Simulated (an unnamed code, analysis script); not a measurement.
## Easy axis and orbital moments of YCo5: cost of one run

unnamed code; unnamed-code DFT on spinors with self-consistent spin-orbit coupling, moments typed along an axis; LDA, PAW set soft_1; PAW set soft_1. The cell holds 6 atoms.

The input, input.yaml:

```yaml
crystal:
  lattice:
    - [4.942, 0.0, 0.0]
    - [-2.471, 4.2798975455, 0.0]
    - [0.0, 0.0, 3.976]
  atoms:
    - { symbol: "Y", position: [0.0, 0.0, 0.0] }
    - { symbol: Co, position: [0.3333333333, 0.6666666667, 0.0], spin: 1.49, spin_axis: [0.0, 0.0, 1.0] }
    - { symbol: Co, position: [0.6666666667, 0.3333333333, 0.0], spin: 1.49, spin_axis: [0.0, 0.0, 1.0] }
    - { symbol: Co, position: [0.5, 0.0, 0.5], spin: 1.51, spin_axis: [0.0, 0.0, 1.0] }
    - { symbol: Co, position: [0.5, 0.5, 0.5], spin: 1.51, spin_axis: [0.0, 0.0, 1.0] }
    - { symbol: Co, position: [0.0, 0.5, 0.5], spin: 1.51, spin_axis: [0.0, 0.0, 1.0] }
kpoints:
  mp_grid: { grid: [9, 9, 10] }
hamiltonian:
  xc: lda
  pseudopotentials: { kind: paw_fr, paw: { folder: soft_1 }, xc_functional: pbe }
scf:
  occupations: { method: fermi_dirac, width: 0.05 }
  max_iter: 120
  convergence: { dr2_threshold: 1.0e-08 }
  lower_state_search: "off"
basis:
  ecutwfc: 420.0
magnetization:
  noncollinear: true
  spin_orbit: true
output:
  hubbard: { sites: [{ species: Co, l: d }, { species: "Y", l: d }] }
```

On the command line:

```console
> dft run input.yaml --threads 2 --pin off --max-ram 5632MiB --backend cpu --events-out ev --progress --plain --runs-dir out
```

For reference, a run of the same kind (6 atoms, 133 k-points, 116 bands, 1,675 plane waves and two-component spinors; 22 SCF cycles) took 7.7 min and 2.2 GiB on the same hardware.

Q: Estimate wall time and peak memory on 2 threads of Arm Neoverse V2, shared host.

A cutoff of 420 eV is a sphere of radius 10.5 Å⁻¹, so a cell of 84 Å³ holds about V·G³/6π² = 1,644 plane waves. Symmetry cuts the 9×9×10 mesh from 810 to 72 points. The run has 72 k-points, 116 bands, 1,675 plane waves and two-component spinors. Taking the work of a cycle as k-points × spins × bands × plane waves, that is 0.54 times the reference, or 4.2 min at the reference's 22 cycles. The run needed 23 SCF cycles, which makes it about 4.4 min. One copy of the wavefunctions takes 0.42 GiB at 16 bytes a coefficient, against 0.77 GiB in the reference; grids, projectors and work arrays come on top. Measured: about 4.1 min, with a peak of 1.5 GiB. The estimate holds within 25 %.

[Logs and program files are shortened in this print: banners, set-up blocks, solver, clock and traceback lines can be left out without a mark of their own.]

[Logs are printed without paths, hosts, clocks, repeated set-up lines and the standing remarks that a program may print on its own settings, such as how far it seeks lower states.]

[Hosts, paths, dates, database ids (printed as entryN), source tags and the programs' standing remarks are cut or masked in the printed files.]
